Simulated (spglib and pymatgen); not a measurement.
Space group P-6m2 (No. 187); a = 2.7249 Å, b = 2.7249 Å, c = 4.3307 Å, α = 90.00°, β = 90.00°, γ = 120.00°

```
atom  site  symmetry       x       y       z
----  ----  --------  ------  ------  ------
Ru      1e      -6m2  0.6667  0.3333  0.0000
Ir      1b      -6m2  0.0000  0.0000  0.5000
```

### Question
List the strongest reflections for Cu Kα radiation (λ = 1.54184 Å).

### Answer
Simulated powder pattern, Cu Kα, λ = 1.54184 Å (kinematic, ideal powder, no thermal factors, no anomalous dispersion; the 30 strongest lines at most, above 1 %, up to 2θ = 90°):

```json
[
 {"2θ (°)": "20.51", "d (Å)": "4.331", "I/Imax (%)": "12", "hkl": "(0001)"},
 {"2θ (°)": "38.14", "d (Å)": "2.360", "I/Imax (%)": "30", "hkl": "(1 0 -1 0)"},
 {"2θ (°)": "41.71", "d (Å)": "2.165", "I/Imax (%)": "25", "hkl": "(0002)"},
 {"2θ (°)": "43.68", "d (Å)": "2.072", "I/Imax (%)": "100", "hkl": "(1 0 -1 1)"},
 {"2θ (°)": "57.79", "d (Å)": "1.595", "I/Imax (%)": "18", "hkl": "(1 0 -1 2)"},
 {"2θ (°)": "68.92", "d (Å)": "1.362", "I/Imax (%)": "17", "hkl": "(1 1 -2 0)"},
 {"2θ (°)": "72.76", "d (Å)": "1.300", "I/Imax (%)": "3.1", "hkl": "(1 1 -2 1)"},
 {"2θ (°)": "77.52", "d (Å)": "1.231", "I/Imax (%)": "19", "hkl": "(1 0 -1 3)"},
 {"2θ (°)": "81.59", "d (Å)": "1.180", "I/Imax (%)": "3.6", "hkl": "(2 0 -2 0)"},
 {"2θ (°)": "83.91", "d (Å)": "1.153", "I/Imax (%)": "20", "hkl": "(1 1 -2 2)"},
 {"2θ (°)": "85.25", "d (Å)": "1.138", "I/Imax (%)": "15", "hkl": "(2 0 -2 1)"}
]
```

The structure is the DFT-relaxed one (GGA, GGA+U or r2SCAN) of Materials Project entry mp-974421. Analysis: spglib and pymatgen, 0.01 Å.
